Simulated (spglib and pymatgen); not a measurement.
NdMgNi4H7 in F-43m

Space group F-43m (No. 216); a = 7.6575 Å, b = 7.6575 Å, c = 7.6575 Å, α = 90.00°, β = 90.00°, γ = 90.00°

```json
[
 {"atom": "Nd", "site": "4a", "symmetry": "-43m", "x": "0.0000", "y": "0.0000", "z": "0.0000"},
 {"atom": "Mg", "site": "4d", "symmetry": "-43m", "x": "0.7500", "y": "0.7500", "z": "0.7500"},
 {"atom": "Ni", "site": "16e", "symmetry": ".3m", "x": "0.3767", "y": "0.3767", "z": "0.3767"},
 {"atom": "H", "site": "24g", "symmetry": "2.mm", "x": "0.0080", "y": "0.2500", "z": "0.2500"},
 {"atom": "H", "site": "4b", "symmetry": "-43m", "x": "0.5000", "y": "0.5000", "z": "0.5000"}
]
```

Task: Decompose the zone-centre vibrations into irreducible representations and say which are IR or Raman active.

Result: Point group -43m, 13 atoms in the primitive cell, 39 modes. Γ = 2A1 + 2E + 3T1 + 8T2. Acoustic: T2. IR active: 7T2. Raman active: 2A1 + 2E + 7T2. Silent: 3T1. (Labels as in phonopy's character tables, standard setting.)

Task: State what symmetry allows for the dielectric, piezoelectric and elastic tensors.

Result: Point group: -43m
Centre of inversion: no
Chiral (Sohncke) group: no
Spontaneous polarisation: forbidden
Dielectric tensor: 1 independent; non-zero ε11, ε22, ε33
Piezoelectric tensor: 1 independent; non-zero d14, d25, d36
Elastic tensor: 3 independent; non-zero C11, C12, C13, C22, C23, C33, C44, C55, C66

(Cartesian frame: a along x, b in the xy plane; Voigt indices.)

Structure: Materials Project mp-1104718, relaxed with DFT. By spglib and pymatgen, symprec 0.01 Å.
